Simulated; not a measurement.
Relaxation path of Ga2(mu-OMe)2H4 (intended: bonds 6 C–H, 2 C–O, 4 Ga–H, 4 Ga–O) (torsions set: Ga1-O3-C4-H5 = 180 deg, Ga1-O10-C11-H12 = 90 deg; pre-relaxed with GFN2-xTB). Calculation: PBE0/def2-SVP, restricted.

```xyz
16

Ga     0.1811     1.1156    -0.9763
Ga    -0.1837    -1.1194     0.9724
O     -1.2004     0.3543     0.1820
C     -2.4795     0.8744     0.5386
H     -2.6996     0.6200     1.5802
H     -2.4760     1.9629     0.4238
H     -3.2531     0.4479    -0.1065
H      0.5689     2.5037    -0.4209
H     -0.0314     0.8057    -2.4743
O      1.1995    -0.3555    -0.1829
C      2.4815    -0.8714    -0.5354
H      3.2525    -0.4360     0.1067
H      2.4837    -1.9590    -0.4126
H      2.7006    -0.6234    -1.5786
H      0.0273    -0.8140     2.4716
H     -0.5717    -2.5056     0.4128
```
Charge 0, spin multiplicity 1.

Energy above the end point at the optimiser's evaluations (trial steps that it rejected included):

```json
[
 {"evaluation": "1", "kcal/mol": "2.19"},
 {"evaluation": "2", "kcal/mol": "0.76"},
 {"evaluation": "3", "kcal/mol": "0.53"},
 {"evaluation": "4", "kcal/mol": "0.18"},
 {"evaluation": "5", "kcal/mol": "0.34"},
 {"evaluation": "6", "kcal/mol": "0.03"},
 {"evaluation": "7", "kcal/mol": "0.01"},
 {"evaluation": "8", "kcal/mol": "0.01"},
 {"evaluation": "9", "kcal/mol": "0.00"}
]
```

Distances along the way (Å):

```csv
evaluation,Ga2–H16,Ga1–H9,Ga1–H8
1,1.54,1.54,1.54
2,1.57,1.57,1.57
4,1.57,1.57,1.57
5,1.58,1.58,1.58
7,1.57,1.57,1.57
9,1.57,1.57,1.57
```

Outcome: the intended bonds are there; very flat minimum (lowest mode 15 cm⁻¹; its symmetry is not resolved) (C2h).
